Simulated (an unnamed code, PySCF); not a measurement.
Process, species as SMILES: COB(F)F + H+ -> C[OH+]B(F)F
Structures are relaxed separately at B3LYP-D3(BJ)/def2-TZVP in the unnamed code, one conformer each, not searched for the lowest. Frequencies are from the unnamed code.

Property: proton affinity (enthalpy at 298 K, with B3LYP-D3(BJ) rigid-rotor harmonic-oscillator terms), positive where the reaction releases energy, in eV. Correlated levels leave the core frozen unless marked. Spin-orbit coupling is left out. No relativistic terms. CBS(X,Y): correlation extrapolated as X^-3; Hartree-Fock from the larger set. [CCSD(T)-MP2]/basis is that difference in the basis named.

```json
[
 {"level": "HF/cc-pVDZ", "program": "unnamed code", "proton affinity (eV)": "7.44", "minus last row": "0.13"},
 {"level": "HF/cc-pwCVTZ", "program": "unnamed code", "proton affinity (eV)": "7.53", "minus last row": "0.22"},
 {"level": "HF/def2-TZVPD", "program": "PySCF", "proton affinity (eV)": "7.48", "minus last row": "0.17"},
 {"level": "PBE0-D3(BJ)/def2-TZVP", "program": "unnamed code + dftd3", "proton affinity (eV)": "7.31", "minus last row": "0.00"},
 {"level": "PBE0/def2-QZVPP", "program": "unnamed code", "proton affinity (eV)": "7.33", "minus last row": "0.02"},
 {"level": "TPSSh-D4/def2-TZVPD", "program": "PySCF + dftd4", "proton affinity (eV)": "7.37", "minus last row": "0.06"},
 {"level": "r2SCAN0-D4/def2-TZVPD", "program": "unnamed code + dftd4", "proton affinity (eV)": "7.30", "minus last row": "-0.01"},
 {"level": "PBE-QIDH/def2-TZVPD", "program": "unnamed code", "proton affinity (eV)": "7.28", "minus last row": "-0.03"},
 {"level": "MP2/STO-3G", "program": "unnamed code", "proton affinity (eV)": "10.55", "minus last row": "3.24"},
 {"level": "RI-MP2/cc-pVTZ", "program": "unnamed code", "proton affinity (eV)": "7.34", "minus last row": "0.03"},
 {"level": "RI-MP2/cc-pVQZ", "program": "unnamed code", "proton affinity (eV)": "7.28", "minus last row": "-0.03"},
 {"level": "SCS-MP2/6-31G*", "program": "unnamed code", "proton affinity (eV)": "7.31", "minus last row": "0.00"},
 {"level": "CCSD/cc-pwCVTZ", "program": "unnamed code", "proton affinity (eV)": "7.43", "minus last row": "0.12"},
 {"level": "CCSD(T)/cc-pVTZ", "program": "unnamed code", "proton affinity (eV)": "7.41", "minus last row": "0.10"},
 {"level": "RI-MP2/CBS(cc-pVTZ,cc-pVQZ)+[CCSD(T)-MP2]/cc-pVTZ", "program": "unnamed code", "proton affinity (eV)": "7.31", "minus last row": "0.00"}
]
```
